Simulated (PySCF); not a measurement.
Gas-phase reaction: 2 SiH3 + Si → c-Si3H6

Energies from PySCF, thermal terms from the rigid-rotor harmonic-oscillator model, ideal gas at 1 bar. † marks an energy on the PBE0/def2-TZVP geometry and frequencies; other levels use their own. CCSD(T) freezes the core. 6-31G* has spherical d functions here. Open shells (unrestricted): SiH3 (multiplicity 2), Si (multiplicity 3); the rest are closed-shell singlets. Spin-orbit splitting is ignored; it lowers the true energy and changes the entropy of Si. c-Si3H6: computed as isolated molecules; such fragments, hydroxides, amides, oligomers or adducts are transient or little studied in the gas. CCSD(T) isn't extrapolated to the basis-set limit.

HF/6-31G* gives ΔH°(298 K) = -349 kJ.

What do CCSD(T)/def2-SVP†, HF/def2-TZVP†, PBE0/def2-QZVP† give?

CCSD(T)/def2-SVP†: -515 kJ; HF/def2-TZVP†: -357 kJ; PBE0/def2-QZVP†: -587 kJ. For scale, ΔH°(298 K) is -349 kJ at this level, -591 kJ at ωB97M-V/def2-TZVP†, and runs from -702 to -349 kJ over the 20 levels computed († marks an energy on the PBE0/def2-TZVP geometry).
